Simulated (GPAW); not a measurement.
Consider wurtzite (AlN)1-x(InN)x, x = 0.875.

```cif
data_structure
_symmetry_space_group_name_H-M 'P 1'
_symmetry_Int_Tables_number 1
_cell_length_a 6.9817
_cell_length_b 6.0464
_cell_length_c 5.6129
_cell_angle_alpha 90.000
_cell_angle_beta 90.000
_cell_angle_gamma 90.000
_cell_volume 236.94
loop_
_atom_site_label
_atom_site_type_symbol
_atom_site_fract_x
_atom_site_fract_y
_atom_site_fract_z
_atom_site_occupancy
In1 In 0.99954 0.01144 0.99965 1
N2 N 0.99972 0.33473 0.15907 1
Al3 Al 0.99964 0.33389 0.49930 1
N4 N 0.99994 0.03348 0.61352 1
In5 In 0.24222 0.49702 0.00044 1
N6 N 0.24656 0.83347 0.11780 1
In7 In 0.24219 0.83306 0.50171 1
N8 N 0.22635 0.48664 0.61250 1
In9 In 0.49954 0.99967 0.00161 1
N10 N 0.49970 0.33775 0.11731 1
In11 In 0.49957 0.33498 0.50231 1
N12 N 0.50005 0.99403 0.61801 1
In13 In 0.75701 0.49697 0.00023 1
N14 N 0.75245 0.83324 0.11750 1
In15 In 0.75784 0.83274 0.50164 1
N16 N 0.77286 0.48647 0.61225 1
```

Absorber: atom 2, with 1 Al at 1.91 Å and 3 In at 2.15 Å (distorted tetrahedral). Method: GPAW, LDA, excited-electron core hole (neutral cell), 16-atom cell with 5.6 Å between holes, 4×4×4 k points, dipole transitions, Gaussian full width 0.9 eV up to 4 eV, rising linearly to 3.5 eV at 25 eV.

Q: Where do the maxima of the N K edge fall?

Main maxima up to 24 eV above the zero (height): 3.8 eV (2.61), 6.1 eV (1.54) and 19.0 eV (1.03). A K edge sees empty p states on the absorber. The total-energy difference is 401.21 eV. One term is added: -7.76 eV, since the hole is spin-paired here and a spin-polarised one costs that much less in the free atom (computed apart). The photon energy is then 393.45 eV. The functional leaves an error in such absolute values: in the free atom LDA prices this hole 3.5 eV below PBE (computed apart), and PBE is itself good to a few eV.

The N K spectrum (energy from the lowest empty level; intensity scaled to a mean of 1 over the first 20 eV):

| E (eV) | isotropic | ε ∥ x | ε ∥ y | ε ∥ z |
| --- | --- | --- | --- | --- |
| -2.0 | 0.00 | 0.00 | 0.00 | 0.00 |
| -1.4 | 0.00 | 0.00 | 0.00 | 0.00 |
| -0.8 | 0.01 | 0.02 | 0.01 | 0.01 |
| -0.2 | 0.24 | 0.26 | 0.16 | 0.28 |
| 0.4 | 0.87 | 0.78 | 0.78 | 1.07 |
| 1.0 | 1.35 | 1.51 | 1.30 | 1.23 |
| 1.6 | 1.34 | 1.80 | 1.62 | 0.61 |
| 2.2 | 1.37 | 1.71 | 1.88 | 0.50 |
| 2.8 | 1.60 | 1.80 | 2.23 | 0.76 |
| 3.4 | 2.31 | 2.83 | 2.75 | 1.34 |
| 4.0 | 2.52 | 3.04 | 2.78 | 1.74 |
| 4.6 | 1.53 | 1.57 | 1.70 | 1.31 |
| 5.2 | 1.13 | 0.89 | 1.13 | 1.37 |
| 5.8 | 1.47 | 0.97 | 0.98 | 2.46 |
| 6.4 | 1.52 | 0.92 | 0.85 | 2.79 |
| 7.0 | 1.43 | 1.01 | 0.95 | 2.32 |
| 7.6 | 1.27 | 1.26 | 1.14 | 1.40 |
| 8.2 | 1.11 | 1.29 | 1.25 | 0.80 |
| 8.8 | 0.93 | 1.06 | 1.13 | 0.60 |
| 9.4 | 0.67 | 0.73 | 0.75 | 0.53 |
| 10.0 | 0.47 | 0.47 | 0.44 | 0.50 |
| 10.6 | 0.35 | 0.32 | 0.28 | 0.45 |
| 11.2 | 0.29 | 0.24 | 0.23 | 0.40 |
| 11.8 | 0.29 | 0.23 | 0.23 | 0.42 |
| 12.4 | 0.34 | 0.28 | 0.29 | 0.45 |
| 13.0 | 0.40 | 0.35 | 0.37 | 0.47 |
| 13.6 | 0.46 | 0.40 | 0.44 | 0.54 |
| 14.2 | 0.52 | 0.44 | 0.47 | 0.65 |
| 14.8 | 0.58 | 0.49 | 0.51 | 0.76 |
| 15.4 | 0.65 | 0.55 | 0.59 | 0.81 |
| 16.0 | 0.71 | 0.64 | 0.67 | 0.83 |
| 16.6 | 0.77 | 0.73 | 0.74 | 0.85 |
| 17.2 | 0.85 | 0.83 | 0.81 | 0.91 |
| 17.8 | 0.93 | 0.93 | 0.87 | 1.00 |
| 18.4 | 1.00 | 1.00 | 0.92 | 1.09 |
| 19.0 | 1.03 | 1.00 | 0.92 | 1.16 |
| 19.6 | 1.01 | 0.94 | 0.89 | 1.19 |
| 20.2 | 0.97 | 0.87 | 0.86 | 1.17 |
| 20.8 | 0.92 | 0.82 | 0.84 | 1.10 |
| 21.4 | 0.87 | 0.79 | 0.83 | 1.00 |
| 22.0 | 0.83 | 0.78 | 0.82 | 0.90 |
| 22.6 | 0.79 | 0.77 | 0.79 | 0.82 |
| 23.2 | 0.76 | 0.74 | 0.76 | 0.77 |
| 23.8 | 0.72 | 0.71 | 0.72 | 0.75 |
| 24.4 | 0.70 | 0.67 | 0.68 | 0.76 |
| 25.0 | 0.69 | 0.63 | 0.65 | 0.78 |
| 25.6 | 0.68 | 0.61 | 0.63 | 0.81 |
| 26.2 | 0.68 | 0.61 | 0.62 | 0.83 |
| 26.8 | 0.68 | 0.61 | 0.62 | 0.82 |

The holes are only 5.6 Å apart, so the shape is probably not converged with cell size; no larger cell was run here. The mesh is coarse (0.28 Å⁻¹ between points), so small maxima may be mesh ripples.

Wall times in the study that this comes from, which may hold more runs than are used here (GPAW, LDA, AlIn7N8, 16 atoms, cutoff 500 eV), all on 4 MPI ranks of Intel Xeon Platinum 8223CL at 3.00GHz (Skylake/Cascade Lake), shared host:

| run | k-mesh | spectrum's k-mesh | empty bands | core hole | wall time |
| --- | --- | --- | --- | --- | --- |
| SCF | 3×4×4 | – | – | – | 98 s |
| core-level spectrum | 3×3×3 | 4×4×4 | 122 | XCH | 3.6 min |

[Banner, clock and machine lines of the logs are left out without a mark of their own.]

[Logs are printed without paths, hosts, clocks, repeated set-up lines and the standing remarks that a program may print on its own settings, such as how far it seeks lower states.]

[Hosts, paths, dates, database ids (printed as entryN), source tags and the programs' standing remarks are cut or masked in the printed files.]

[Lists of maxima count a maximum above −3 eV only where it reaches 4 % of the highest in the window and stands out from its surroundings by 2 % of it (1.5 % where it reaches 55 %); shoulders and weaker maxima are passed over, and of the rest the first, up to two pre-edge ones and the few strongest are named.]
